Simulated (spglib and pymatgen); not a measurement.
# La₅CuPb₃ structure problem

```
La5CuPb3
1.0
    9.75469     0.00000     0.00000
   -4.87734     8.44781     0.00000
    0.00000     0.00000     7.13408
La Cu Pb
10 2 6
Direct
  0.74756   0.00000   0.25000
  0.25244   0.00000   0.75000
  0.74756   0.74756   0.75000
  0.25244   0.25244   0.25000
  0.00000   0.74756   0.25000
  0.00000   0.25244   0.75000
  0.33333   0.66667   0.50000
  0.66667   0.33333   0.50000
  0.66667   0.33333   0.00000
  0.33333   0.66667   0.00000
  0.00000   0.00000   0.50000
  0.00000   0.00000   0.00000
  0.39434   0.00000   0.25000
  0.60566   0.00000   0.75000
  0.39434   0.39434   0.75000
  0.60566   0.60566   0.25000
  0.00000   0.39434   0.25000
  0.00000   0.60566   0.75000
```

Task: Compute the reciprocal basis b1, b2, b3 (a_i·b_j = 2π δ_ij).

Result: rows in 1/Å:
```
0.6441  0.3719  0.0000
0.0000  0.7438  0.0000
0.0000  0.0000  0.8807
```

Zone volume 0.4219 Å⁻³.

Task: How many irreducible k-points remain of a Γ-centred 6×6×6 mesh, with time reversal?

Result: 28 of 216.

Structure: Materials Project mp-1188578, relaxed with DFT. Worked out with spglib and pymatgen to 0.01 Å.
